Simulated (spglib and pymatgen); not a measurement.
Space group Immm (No. 71); a = 5.514 Å, b = 9.160 Å, c = 28.585 Å, α = β = γ = 90.00°

| atom | site | symmetry | x | y | z |
|---|---|---|---|---|---|
| Pr | 4j | mm2 | 0.5000 | 0.0000 | 0.1691 |
| Pr | 2a | mmm | 0.0000 | 0.0000 | 0.0000 |
| Mn | 4h | m2m | 0.5000 | 0.2488 | 0.0000 |
| Mn | 8k | -1 | 0.2500 | 0.2500 | 0.2500 |
| Mn | 8l | m.. | 0.0000 | 0.2500 | 0.1664 |
| Mn | 16o | 1 | 0.2500 | 0.2489 | 0.0834 |
| Sn | 4j | mm2 | 0.5000 | 0.0000 | 0.0563 |
| Sn | 4i | mm2 | 0.0000 | 0.0000 | 0.4446 |
| Sn | 4i | mm2 | 0.0000 | 0.0000 | 0.1122 |
| Sn | 4j | mm2 | 0.0000 | 0.5000 | 0.1100 |
| Sn | 4i | mm2 | 0.0000 | 0.0000 | 0.2245 |
| Sn | 4j | mm2 | 0.0000 | 0.5000 | 0.2190 |
| Sn | 4g | m2m | 0.0000 | 0.3354 | 0.0000 |
| Sn | 8l | m.. | 0.0000 | 0.1643 | 0.3339 |

**Question.** List the spots of the zero-order Laue zone for the beam along [211].

**Answer.** one of each Friedel pair, out to 0.57 1/Å (kinematic intensities, thin crystal, no double diffraction; above 0.5 % of the strongest):

| hkl | g (1/Å) | d (Å) | I (%) |
|---|---|---|---|
| 0 1 -1 | 0.115 | 8.723 | 0.8 |
| 0 3 -3 | 0.344 | 2.908 | 6.1 |
| 2 2 -6 | 0.473 | 2.116 | 100 |
| 2 -3 -1 | 0.490 | 2.041 | 14 |
| 2 3 -7 | 0.547 | 1.829 | 12 |
| 2 -4 0 | 0.568 | 1.762 | 20 |

The structure is the DFT-relaxed one (GGA, GGA+U or r2SCAN) of Materials Project entry mp-1196809. (spglib and pymatgen; tolerance 0.01 Å.)
